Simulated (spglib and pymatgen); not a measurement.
A powder of MgZr$_{3}$ is tetragonal.

Simulated powder pattern, Cu Kα, λ = 1.54184 Å (kinematic, ideal powder, no thermal factors, no anomalous dispersion; the 18 strongest lines at most, above 1 %, up to 2θ = 90°):

```
2θ (°)  I/Imax (%)
------  ----------
19.41          5.2
22.27           15
28.44          4.1
34.67          100
35.73          4.5
39.41           18
40.66           32
45.43          2.3
46.84          4.1
49.31          1.8
55.23          2.5
57.91           22
58.86           11
68.43           13
70.15           25
73.15           11
84.81          1.9
88.03          3.5
```

Q: Index the lines and give the lattice centring and cell parameters.

A: Centring I, a = 4.4378 Å, b = 4.4378 Å, c = 9.1455 Å, α = 90.00°, β = 90.00°, γ = 90.00°. Lines: 19.41° (002), 22.27° (101), 28.44° (110), 34.67° (112), 35.73° (103), 39.41° (004), 40.66° (200), 45.43° (202), 46.84° (211), 49.31° (114), 55.23° (213), 57.91° (204), 58.86° (220), 68.43° (116), 70.15° (312), 73.15° (224), 84.81° (008), 88.03° (400). The structure behind the pattern has space group I4/mmm (No. 139); the lines alone need not fix it.

Coordinates from mp-1094472 of the Materials Project (computed, not measured). Worked out with spglib and pymatgen to 0.01 Å.
